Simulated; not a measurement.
# Relaxing random alloy of the bcc W-Ti line, x = 0.75 (64 atoms)

Wanted: the relaxed structure of random alloy of the bcc W-Ti line, x = 0.75 (64 atoms) and its electronic structure.

Calculated with an electronic-structure code; Kohn-Sham DFT, PBE, PAW (set soft_2), plane waves.

## 1. Starting point

The cell holds 64 atoms: 16 W and 48 Ti. Its edges and angles: a = 12.935 Å, b = 12.935 Å, c = 6.468 Å, α = 90.0°, β = 90.0°, γ = 90.0°. It derives from W (bcc W-Ti) and Ti, repeated 4×4×2. Bcc W-Ti: 64 atoms, 48 of 64 W sites given to Ti at random, cell and internal coordinates interpolated linearly between the end members (Vegard's rule); not relaxed, displaced by a Gaussian of 0.02 Å. Lattice constants are starting values near those of PBE.

Before any run, some limits are plain. The host structure and its lattice constant were typed by rule, without a check against the phase diagram. The levels lack spin–orbit coupling, which is large for the heavy elements here.

## 2. Single point at the start

The forces at the start show how far the geometry lies from a minimum of this functional.

Input file input.yaml:

```yaml
crystal:
  lattice:
    - [12.935, 0.0, 0.0]
    - [0.0, 12.935, 0.0]
    - [0.0, 0.0, 6.4675]
  atoms:
    - { symbol: W, position: [0.00251, 0.99905, 0.99837] }
    - { symbol: Ti, position: [0.12334, 0.12634, 0.24288] }
    - { symbol: W, position: [0.0027, 0.99882, 0.50099] }
    - { symbol: W, position: [0.12461, 0.12726, 0.74363] }
    - { symbol: W, position: [0.9995, 0.24941, 0.00351] }
    - { symbol: Ti, position: [0.1233, 0.37473, 0.24729] }
    - { symbol: W, position: [7.0e-05, 0.2509, 0.4966] }
    - { symbol: Ti, position: [0.12677, 0.37639, 0.75155] }
    - { symbol: Ti, position: [0.00139, 0.49894, 0.99962] }
    - { symbol: Ti, position: [0.12355, 0.62459, 0.25164] }
    - { symbol: Ti, position: [0.99893, 0.49939, 0.49787] }
    - { symbol: Ti, position: [0.12369, 0.62396, 0.74996] }
    - { symbol: Ti, position: [0.99827, 0.75036, 0.00513] }
    - { symbol: Ti, position: [0.12615, 0.8747, 0.24726] }
    - { symbol: Ti, position: [0.99884, 0.75262, 0.50016] }
    - { symbol: W, position: [0.12402, 0.8753, 0.75649] }
    - { symbol: Ti, position: [0.25019, 0.00095, 0.00093] }
    - { symbol: Ti, position: [0.37446, 0.12323, 0.24892] }
    - { symbol: W, position: [0.24968, 0.00091, 0.50259] }
    - { symbol: Ti, position: [0.37644, 0.12544, 0.75274] }
    - { symbol: Ti, position: [0.24883, 0.25194, 0.00159] }
    - { symbol: Ti, position: [0.37454, 0.37576, 0.24977] }
    - { symbol: Ti, position: [0.25175, 0.25235, 0.50676] }
    - { symbol: Ti, position: [0.37284, 0.37277, 0.74844] }
    - { symbol: W, position: [0.25025, 0.50135, 0.00098] }
    - { symbol: W, position: [0.37187, 0.62453, 0.25256] }
    - { symbol: W, position: [0.25036, 0.50118, 0.49931] }
    - { symbol: Ti, position: [0.37469, 0.62529, 0.75127] }
    - { symbol: Ti, position: [0.25031, 0.75018, 0.99793] }
    - { symbol: W, position: [0.37558, 0.87519, 0.25349] }
    - { symbol: W, position: [0.25185, 0.75029, 0.49884] }
    - { symbol: Ti, position: [0.37401, 0.87565, 0.75024] }
    - { symbol: Ti, position: [0.49947, 7.0e-05, 0.99808] }
    - { symbol: Ti, position: [0.62608, 0.12431, 0.25379] }
    - { symbol: W, position: [0.50062, 0.00092, 0.49661] }
    - { symbol: Ti, position: [0.62526, 0.12615, 0.74705] }
    - { symbol: Ti, position: [0.49959, 0.25005, 0.99575] }
    - { symbol: Ti, position: [0.62549, 0.37631, 0.24734] }
    - { symbol: Ti, position: [0.50054, 0.24797, 0.49988] }
    - { symbol: Ti, position: [0.6225, 0.37673, 0.75126] }
    - { symbol: Ti, position: [0.49996, 0.4988, 0.00394] }
    - { symbol: W, position: [0.62804, 0.62213, 0.25382] }
    - { symbol: W, position: [0.50252, 0.50052, 0.49629] }
    - { symbol: Ti, position: [0.62633, 0.62472, 0.74813] }
    - { symbol: Ti, position: [0.4981, 0.75085, 0.00245] }
    - { symbol: Ti, position: [0.62404, 0.8758, 0.24646] }
    - { symbol: W, position: [0.50124, 0.75007, 0.49942] }
    - { symbol: Ti, position: [0.62484, 0.87634, 0.75232] }
    - { symbol: Ti, position: [0.75082, 0.00021, 0.00024] }
    - { symbol: Ti, position: [0.87596, 0.12536, 0.25211] }
    - { symbol: Ti, position: [0.74952, 0.99624, 0.50321] }
    - { symbol: Ti, position: [0.87838, 0.12568, 0.74969] }
    - { symbol: Ti, position: [0.74979, 0.24982, 5.0e-05] }
    - { symbol: Ti, position: [0.87327, 0.3742, 0.24692] }
    - { symbol: Ti, position: [0.75038, 0.24954, 0.50153] }
    - { symbol: Ti, position: [0.87473, 0.37653, 0.75066] }
    - { symbol: Ti, position: [0.75339, 0.49707, 0.998] }
    - { symbol: Ti, position: [0.87639, 0.62891, 0.24923] }
    - { symbol: Ti, position: [0.75007, 0.49965, 0.50412] }
    - { symbol: Ti, position: [0.87456, 0.62605, 0.74901] }
    - { symbol: Ti, position: [0.74803, 0.75048, 0.00156] }
    - { symbol: Ti, position: [0.877, 0.87483, 0.24809] }
    - { symbol: Ti, position: [0.75087, 0.75037, 0.50087] }
    - { symbol: Ti, position: [0.87489, 0.87679, 0.75114] }
kpoints:
  mp_grid: { grid: [2, 2, 3] }
hamiltonian:
  xc: pbe
scf:
  occupations: { method: fermi_dirac, width: 0.1 }
output:
  forces: true
```

On the command line:

```
> dft run input.yaml --threads 4 --pin off --max-ram 15872MiB --backend cpu --events-out ev --progress --plain --runs-dir out
```

Numbers of over 12 decimals in the logs are rounded to 6 here.

Log:

```text
Engine: dft, aarch64-unknown-linux-gnu
Pseudopotentials: kind: paw
Pseudopotential: W, paw, valence charge 14, recommended cutoff 420 eV (normal), W.paw
Pseudopotential: Ti, paw, valence charge 12, recommended cutoff 420 eV (normal), Ti.paw
[... 5 lines on functional and potentials left out ...]
Crystal: 64 atoms, lattice volume = 1082.105 Å³
Basis set: ecut = 420 eV, 21125 PW (Γ), exchange–correlation on 180×180×90 points (8 copies of the dense FFT grid, shifted against one another)
Bands: 480, of which v1, the nominal top of the filled ones, is band 400 counted from 1 (399 counted from 0)
Symmetry: 1 space group operations
Space group: P1 (ITA 1), of the structure as read, at distance tolerance 1.0e-4 Å
k-points: 8 of 12 (time reversal used)
[... 5 lines on functional and potentials left out ...]
Initial density: superposition of atomic densities (neutral atoms: chi_scale 0, normalization atom), corrected by the library's trained network
Initial wavefunctions: pseudopotential atomic-orbital guess
Functional: x = pbe(κ = 0.804, μ = 0.219515), c = pbe(β = 0.066725)
SCF iter   1: F=—  HF=-286138.141569 eV  |F-HF|=—  |Δ(HF+E_count)|=         —  Δρ=1.05e-2  dr2=8.94e0  ethr=1.77e-3  ⟨swp⟩=10.2  Hψ=19303  notcnv=0
preconditioner: auto → Kerker (q_TF=auto, 2.594 Å⁻¹)  [metal: Δε(μ)=0.007 eV  Ē_g=2.877 eV  σ=0.100 eV  W_gap=0.02  n_scr=300 (ndim 8)  ℏωp=19.2 eV  f_vac=0.000  D(μ)=122.19/eV (n_scr^D=1700)]
SCF iter   2: F=—  HF=-286137.980378 eV  |F-HF|=—  |Δ(HF+E_count)|=   1.61e-1  Δρ=4.17e-3  dr2=1.37e0  ethr=1.12e-3  ⟨swp⟩=2.2  Hψ=5645  notcnv=0  defer=4
SCF iter   3: F=—  HF=-286137.947275 eV  |F-HF|=—  |Δ(HF+E_count)|=   3.31e-2  Δρ=7.40e-4  dr2=4.88e-3  ethr=1.71e-4  ⟨swp⟩=1.4  Hψ=3924  notcnv=0  defer=3
SCF iter   4: F=—  HF=-286137.947698 eV  |F-HF|=—  |Δ(HF+E_count)|=   4.23e-4  Δρ=2.37e-4  dr2=6.38e-4  ethr=6.10e-7  ⟨swp⟩=2.2  Hψ=5316  notcnv=0  defer=2
SCF iter   5: F=—  HF=-286137.947650 eV  |F-HF|=—  |Δ(HF+E_count)|=   4.78e-5  Δρ=5.33e-5  dr2=3.74e-5  ethr=7.97e-8  ⟨swp⟩=2.9  Hψ=5391  notcnv=0
SCF iter   6: F=—  HF=-286137.947799 eV  |F-HF|=—  |Δ(HF+E_count)|=   1.50e-4  Δρ=1.93e-5  dr2=5.86e-6  ethr=4.67e-9  ⟨swp⟩=2.0  Hψ=5061  notcnv=0
SCF iter   7: F=—  HF=-286137.947799 eV  |F-HF|=—  |Δ(HF+E_count)|=   4.40e-7  Δρ=5.81e-6  dr2=4.69e-7  ethr=7.33e-10  ⟨swp⟩=2.0  Hψ=4964  notcnv=0
SCF iter   8: F=-286137.947799 eV  HF=-286137.947799 eV  |F-HF|=2.96e-8  |Δ(HF+E_count)|=   4.40e-8  Δρ=1.43e-6  dr2=3.70e-8  ethr=1.25e-11  ⟨swp⟩=3.8  Hψ=10573  notcnv=0
SCF 1 converged in 8 iterations: F = -286137.947799 eV  dr2 = 3.70e-8
  greatest PAW one-centre occupation: 1.000 electrons in one spin orbital (limit 2), on the W atom at site 41 (counted from 0), in its partial waves of l = 0
SCF converged after 8 iterations
Free energy (F): -286137.947799 eV
Harris-Foulkes:  -286137.947799 eV  (|F-HF|=2.96e-8)
Internal energy: -286133.957675 eV  (E = F + TS)
E sigma→0 (E₀):  -286135.952737 eV
Entropy (-TS):   -3.990124 eV (-62.346 meV/atom)
Fermi energy:    15.190337 eV
--- Per-component energies (eV) ---
  E_band       = -9084.203299
  E_kinetic    = 20261.705694
  E_local      = -49297.687170  (includes V_loc(G=0)·N_el)
  E_nonlocal   = 412.590846
  E_hartree    = 19703.794182
  E_xc         = -8937.612353
  E_vxc        = -9659.445307  (∫ρ·V_xc dr)
  E_paw        = -187288.651836  (= ΣΔE_a)
  E_vpaw       = -10208.949319  (= ΣTr[D̂ρ^β])
  E_aug_tail   = 0.004959  (compensation charges beyond the density's cutoff)
  E_ewald      = -80988.101998
  E_smearing   = -3.990124  (= −TS)
  E_closure    = 0.000000  (closes the sum)
  Σ components = -286137.947799   (vs F -286137.947799, Δ=0.00e0)
--- Forces (eV/Å), atoms counted from 1 ---
  atom   1  W      0.24202219    -0.05115610    -0.35174709
  atom   2  Ti    -0.49406528    -0.27707312     0.61935363
  atom   3  W      0.09229636    -0.12063007     0.30703802
  atom   4  W     -0.71226896    -0.22851650     0.11978039
  atom   5  W      0.13171727     0.10386739    -0.49078759
  atom   6  Ti     0.11397770     0.06060475     0.15615199
  atom   7  W      0.07217323    -0.12338943     0.33706183
  atom   8  Ti    -0.04091353     0.08912056    -0.09200905
  atom   9  Ti    -0.24076539     0.08367915     0.02387274
  atom  10  Ti     0.72147478    -0.20094416     0.29711688
  atom  11  Ti    -0.08501520    -0.04110999     0.02873498
  atom  12  Ti     0.83414537    -0.22185713    -0.33007661
  atom  13  Ti     0.21644906     0.24754391    -0.43388571
  atom  14  Ti    -0.15136146     0.51313332     0.52168410
[...]
atom  63  Ti    -0.40385885    -0.23985173    -0.33206962
  atom  64  Ti     0.62635924     0.42873127     0.09662250
  max |Σ_I F_I| component: 3.98e-5 eV/Å
```

Run time: 4.2 min. Hardware: 4 threads of Arm Neoverse V1, shared host; peak memory 8.8 GiB; 16 min of CPU time.

The column dr2 measures how far the density is from self-consistency, as an energy; F and HF (Harris–Foulkes) agree once it is small.

Numbers from this run:

```yaml
free_energy: -286137.9478 eV
free_energy_per_atom: -4470.9054 eV/atom
scf_cycles: 8
r_m_s_force_component: 0.3558 eV/Å
longest_force: 1.15 eV/Å
fermi_energy: 15.19 eV
```

The r.m.s. force component of 0.36 eV/Å sets the starting point.

Length of the force by element:

```tsv
element	coordination	atoms	mean length of the force (eV/Å)	spread	least	most
Ti	all	48	0.56	0.285	0.0741	1.15
W	all	16	0.514	0.264	0.125	1.02
```

## 3. Cell and atoms relaxed

Cell and atoms are freed together, to release stress as well as forces.

Edit input.yaml of step 2 so:

```diff
@@ -15 +15,5 @@
   forces: true
+relax:
+  f_tol: 0.04
+  max_steps: 150
+  cell: {}
```

Log:

```text
[...]
Crystal: 64 atoms, lattice volume = 1082.105 Å³
Basis set: ecut = 420 eV, 21125 PW (Γ), exchange–correlation on 180×180×90 points (8 copies of the dense FFT grid, shifted against one another)
Bands: 480, of which v1, the nominal top of the filled ones, is band 400 counted from 1 (399 counted from 0)
Symmetry: 1 space group operations
[...]
k-points: 8 of 12 (time reversal used)
[...]
SCF iter   1: F=—  HF=-286138.141573 eV  |F-HF|=—  |Δ(HF+E_count)|=         —  Δρ=1.05e-2  dr2=8.94e0  ethr=1.77e-3  ⟨swp⟩=10.2  Hψ=19301  notcnv=0
[...]
SCF iter   8: F=-286137.947799 eV  HF=-286137.947799 eV  |F-HF|=2.93e-8  |Δ(HF+E_count)|=   4.40e-8  Δρ=1.42e-6  dr2=3.69e-8  ethr=1.25e-11  ⟨swp⟩=3.8  Hψ=10572  notcnv=0
SCF 1 converged in 8 iterations: F = -286137.947799 eV  dr2 = 3.69e-8
[...]
relax step   1: F+E_penalty+E_count = -286137.94779892 eV  Δ(F+E_penalty+E_count) = +0.000e0 eV  max|allowed force component| = 1.125e0 eV/Å  Δτ_max = 0.0000 Å  P = -2.431 GPa  Ω = 1082.105 Å³  (8 SCF iters, dr2 threshold 1.00e-7 eV, accepted)
[... from here on, the SCF cycles and remarks between the steps are left out ...]
relax step   2: F+E_penalty+E_count = -286138.45532492 eV  Δ(F+E_penalty+E_count) = -5.075e-1 eV  max|allowed force component| = 1.922e0 eV/Å  Δτ_max = 0.1994 Å  P = +6.941 GPa  Ω = 1036.889 Å³  energy of the carried Pulay correction = +7.811e-3 eV  (7 SCF iters, dr2 threshold 6.40e-6 eV, accepted)
relax step   3: F+E_penalty+E_count = -286140.02459373 eV  Δ(F+E_penalty+E_count) = -1.569e0 eV  max|allowed force component| = 7.999e-1 eV/Å  Δτ_max = 0.2000 Å  P = +1.573 GPa  Ω = 1073.252 Å³  energy of the carried Pulay correction = +1.503e-3 eV  (7 SCF iters, dr2 threshold 6.40e-6 eV, accepted)
relax step   4: F+E_penalty+E_count = -286140.42101650 eV  Δ(F+E_penalty+E_count) = -3.964e-1 eV  max|allowed force component| = 2.922e-1 eV/Å  Δτ_max = 0.2000 Å  P = +0.416 GPa  Ω = 1076.068 Å³  energy of the carried Pulay correction = +1.024e-3 eV  (7 SCF iters, dr2 threshold 6.40e-6 eV, accepted)
relax step   5: F+E_penalty+E_count = -286140.52377009 eV  Δ(F+E_penalty+E_count) = -1.028e-1 eV  max|allowed force component| = 1.193e-1 eV/Å  Δτ_max = 0.2000 Å  P = +0.055 GPa  Ω = 1077.927 Å³  energy of the carried Pulay correction = +7.079e-4 eV  (7 SCF iters, dr2 threshold 5.34e-6 eV, accepted)
relax step   6: F+E_penalty+E_count = -286140.54503263 eV  Δ(F+E_penalty+E_count) = -2.126e-2 eV  max|allowed force component| = 5.691e-2 eV/Å  Δτ_max = 0.0786 Å  P = +0.030 GPa  Ω = 1078.161 Å³  energy of the carried Pulay correction = +6.682e-4 eV  (7 SCF iters, dr2 threshold 8.89e-7 eV, accepted)
relax step   7: F+E_penalty+E_count = -286140.54845596 eV  Δ(F+E_penalty+E_count) = -3.423e-3 eV  max|allowed force component| = 3.683e-2 eV/Å  Δτ_max = 0.0194 Å  P = -0.004 GPa  Ω = 1078.378 Å³  energy of the carried Pulay correction = +6.315e-4 eV  (6 SCF iters, dr2 threshold 2.02e-7 eV, accepted)
relax step   8: F+E_penalty+E_count = -286140.54778326 eV  Δ(F+E_penalty+E_count) = +6.727e-4 eV  max|allowed force component| = 3.688e-2 eV/Å  Δτ_max = 0.0000 Å  P = -0.002 GPa  Ω = 1078.378 Å³  stress off target by 3.02e-2 GPa  SCF on the basis re-selected at this cell (its energy is not comparable with the rows above)  (6 SCF iters)
basis re-selected at this cell: Δ(F+E_penalty+E_count) = +6.727e-4 eV, ΔP = +0.002 GPa vs the last step (what re-selecting the basis moved, of the pressure what is left beyond the Pulay correction that the steps carried, after the strain that the cell walked since its last selection, [...]
SCF converged after 6 iterations
Free energy (F): -286140.547783 eV
[...]
Internal energy: -286137.363704 eV  (E = F + TS)
E sigma→0 (E₀):  -286138.955744 eV
Entropy (-TS):   -3.184079 eV (-49.751 meV/atom)
Fermi energy:    15.296092 eV
[...]
--- Forces (eV/Å), atoms counted from 1 ---
  atom   1  W      0.00607181     0.00017920     0.00523984
  atom   2  Ti     0.00032266    -0.00774848    -0.00917567
  atom   3  W     -0.01643518    -0.00610487    -0.00475081
  atom   4  W      0.00825738     0.00337544     0.00368974
  atom   5  W     -0.00590469    -0.01488800     0.00262885
  atom   6  Ti    -0.01426662     0.01121804    -0.00568511
  atom   7  W      0.00646927     0.00776405     0.00526322
  atom   8  Ti    -0.01068984    -0.01360827     0.00188682
  atom   9  Ti    -0.00036346     0.00652359     0.00209489
  atom  10  Ti     0.00133409    -0.00925068     0.00572975
  atom  11  Ti     0.00203954     0.00174005    -0.00737680
  atom  12  Ti     0.00601898    -0.01084174    -0.00951626
  atom  13  Ti    -0.00036333     0.01022954    -0.00199249
  atom  14  Ti    -0.00404294     0.00293039    -0.00417730
[...]
atom  63  Ti     0.00036917     0.01236754     0.00187319
  atom  64  Ti     0.00495490    -0.00863729    -0.00183190
  max |Σ_I F_I| component: 3.66e-7 eV/Å
--- Stress (GPa, compression-positive) ---
       -0.026888       0.002264      -0.010253
        0.002264       0.017815       0.001519
       -0.010253       0.001519       0.003225
  P = ⅓ Tr σ = -0.0019 GPa (-0.019 kbar)
--- Relaxed structure (7 steps of the walk, 7 accepted, 1 SCFs on fresh bases) ---
  F+E_penalty+E_count = -286140.54778326 eV   max|allowed force component| = 3.688e-2 eV/Å   (the final SCF, on the basis selected at the relaxed cell)
  cell:  # Å, volume = 1078.3775 Å³
    - [12.904624, -0.00104263, -0.118897]
    - [-0.00104263, 12.785369, -0.00134422]
    - [-0.059449, -0.00067211, 6.536550]
  atoms:
    - { symbol: W, position: [0.00821865, 0.997393, 0.988230] }
    - { symbol: Ti, position: [0.122045, 0.123105, 0.246883] }
    - { symbol: W, position: [0.000182357, 0.997560, 0.501195] }
    - { symbol: W, position: [0.122320, 0.124420, 0.742900] }
[...]
- { symbol: Ti, position: [0.874638, 0.884211, 0.760415] }
```

Run time: 31 min. Hardware: 4 threads; peak memory 8.8 GiB.

Step by step:

```tsv
step	energy less that of the first step (eV)	largest force component (eV/Å)	pressure (GPa)	volume (Å³)
1	0.0000	1.1252	-2.43	1082.10
2	-0.5075	1.9218	6.94	1036.89
3	-2.0768	0.7999	1.57	1073.25
4	-2.4732	0.2922	0.42	1076.07
5	-2.5760	0.1193	0.06	1077.93
6	-2.5972	0.0569	0.03	1078.16
7	-2.6007	0.0368	0.00	1078.38
8*	-2.6000	0.0369	0.00	1078.38
```

Relaxation steps marked * repeat the geometry before them on a plane-wave basis chosen anew for their cell, so energy and pressure can jump there.

```tsv
cell as run	before	after	change
a (Å)	12.935	12.905	-0.2 %
b (Å)	12.935	12.785	-1.2 %
c (Å)	6.468	6.537	+1.1 %
α (°)	90.00	90.01	+0.0 %
β (°)	90.00	91.05	+1.2 %
volume (Å³/atom)	16.91	16.85	-0.3 %
```

The atoms that moved most (Å, as changes of fractional coordinates times the final cell):

```tsv
atom	dx	dy	dz	length
Ti39	-0.159	0.060	0.359	0.397
Ti38	-0.210	-0.079	0.239	0.327
Ti60	-0.259	0.040	0.193	0.325
Ti34	-0.234	0.068	0.180	0.303
Ti13	0.153	-0.016	-0.258	0.301
Ti54	0.275	-0.064	-0.095	0.298
Ti12	0.244	-0.041	-0.164	0.297
Ti57	-0.155	-0.054	0.229	0.282
```

The relaxation changed the energy by -40.6 meV/atom, and atoms moved by 0.17 Å r.m.s., 0.40 Å at most.

## 4. Distances and neighbours after relaxation

Density 8.07 g/cm³, 16.85 Å³ an atom.

Pair distribution functions g(r), in bins of 0.1 Å:

```tsv
r (Å)	total	Ti-Ti	Ti-W	W-W
2.55	0.00	0.00	0.00	0.00
2.65	1.36	0.10	3.01	2.81
2.75	5.85	3.12	8.54	14.30
2.85	4.82	7.44	1.54	0.84
2.95	2.27	4.04	0.00	0.00
3.05	1.08	1.91	0.00	0.00
3.15	2.32	1.88	2.36	6.01
3.25	1.95	1.42	2.33	4.51
3.35	0.71	0.46	0.90	1.78
3.45	0.46	0.44	0.57	0.00
3.55	0.33	0.59	0.00	0.00
3.65	0.16	0.28	0.00	0.00
3.75	0.12	0.21	0.00	0.00
3.85	0.00	0.00	0.00	0.00
3.95	0.00	0.00	0.00	0.00
4.05	0.00	0.00	0.00	0.00
4.15	0.05	0.09	0.00	0.00
4.25	0.18	0.29	0.06	0.00
4.35	0.57	0.75	0.41	0.00
4.45	2.09	2.00	2.14	2.68
4.55	1.95	1.23	2.91	2.61
4.65	1.40	1.10	1.81	1.57
4.75	0.85	1.18	0.50	0.00
4.85	0.50	0.73	0.24	0.00
4.95	0.12	0.21	0.00	0.00
5.05	0.21	0.29	0.13	0.00
5.15	1.01	1.12	1.01	0.00
5.25	3.17	3.05	3.32	3.40
5.35	3.97	4.07	3.99	3.05
5.45	2.24	1.81	2.71	3.37
5.55	1.89	1.53	2.40	2.18
5.65	1.06	0.96	1.29	0.63
5.75	0.68	0.90	0.47	0.00
5.85	0.32	0.52	0.07	0.00
5.95	0.10	0.17	0.00	0.00
6.05	0.00	0.00	0.00	0.00
6.15	0.06	0.10	0.00	0.00
6.25	0.17	0.17	0.20	0.00
6.35	0.41	0.37	0.44	0.50
6.45	0.33	0.27	0.43	0.32
6.55	0.80	1.00	0.18	2.68
6.65	0.18	0.22	0.15	0.00
6.75	0.23	0.36	0.07	0.00
6.85	0.93	1.03	0.90	0.14
```

(Continued in part 2 of 2.)

[Logs are printed without paths, hosts, clocks, repeated set-up lines and the standing remarks that a program may print on its own settings, such as how far it seeks lower states.]

[Hosts, paths, dates, database ids (printed as entryN), source tags and the programs' standing remarks are cut or masked in the printed files.]
